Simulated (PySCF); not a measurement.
Gas-phase reaction: 2 Zn + 2 ICl = ZnI₂ + ZnCl₂

Energies from PySCF, thermal terms from the rigid-rotor harmonic-oscillator model, ideal gas at 1 bar. † marks an energy on the PBE0/def2-TZVP geometry and frequencies. MP2 and CCSD(T) freeze the core. All species are closed-shell singlets. B3LYP is the form with VWN-RPA correlation. I: scalar-relativistic def2 core potential, no spin-orbit coupling. Zn: all electrons, no relativistic terms. MP2 isn't extrapolated to the basis-set limit; its ΔH°(298 K) is -746.3 kJ in def2-SVP and -555.5 kJ in def2-TZVPP. CCSD(T) isn't extrapolated to the basis-set limit; its ΔH°(298 K) is -669.9 kJ in def2-SVP and -518.6 kJ in def2-TZVPP. The harmonic model lacks anharmonicity and excited electronic states, which grow with temperature; levels with a mode under 35 cm⁻¹ are left out. Soft modes under 120 cm⁻¹ make the harmonic entropy rough for ZnI₂, ZnCl₂.

ΔH° and ΔS° at 298 K: B3LYP/def2-TZVP† -584 kJ, -223 J/K; BLYP/def2-TZVP† -528 kJ, -223 J/K; CCSD(T)/def2-SVP† -670 kJ, -223 J/K; MP2/def2-SVP† -746 kJ, -223 J/K; PBE0/def2-SVP† -714 kJ, -223 J/K.

With the heat capacities included, give log10 K (1 bar) at 500, 1000, 1200, 1400, 1600 K from B3LYP/def2-TZVP†, BLYP/def2-TZVP†, CCSD(T)/def2-SVP†, MP2/def2-SVP†, PBE0/def2-SVP†.


```json
[
 {"T (K)": "500", "B3LYP/def2-TZVP†": "49.4", "BLYP/def2-TZVP†": "43.6", "CCSD(T)/def2-SVP†": "58.4", "MP2/def2-SVP†": "66.3", "PBE0/def2-SVP†": "63.0"},
 {"T (K)": "1000", "B3LYP/def2-TZVP†": "19.0", "BLYP/def2-TZVP†": "16.1", "CCSD(T)/def2-SVP†": "23.5", "MP2/def2-SVP†": "27.5", "PBE0/def2-SVP†": "25.8"},
 {"T (K)": "1200", "B3LYP/def2-TZVP†": "14.0", "BLYP/def2-TZVP†": "11.6", "CCSD(T)/def2-SVP†": "17.7", "MP2/def2-SVP†": "21.0", "PBE0/def2-SVP†": "19.7"},
 {"T (K)": "1400", "B3LYP/def2-TZVP†": "10.4", "BLYP/def2-TZVP†": "8.3", "CCSD(T)/def2-SVP†": "13.6", "MP2/def2-SVP†": "16.5", "PBE0/def2-SVP†": "15.3"},
 {"T (K)": "1600", "B3LYP/def2-TZVP†": "7.7", "BLYP/def2-TZVP†": "5.9", "CCSD(T)/def2-SVP†": "10.5", "MP2/def2-SVP†": "13.0", "PBE0/def2-SVP†": "12.0"}
]
```
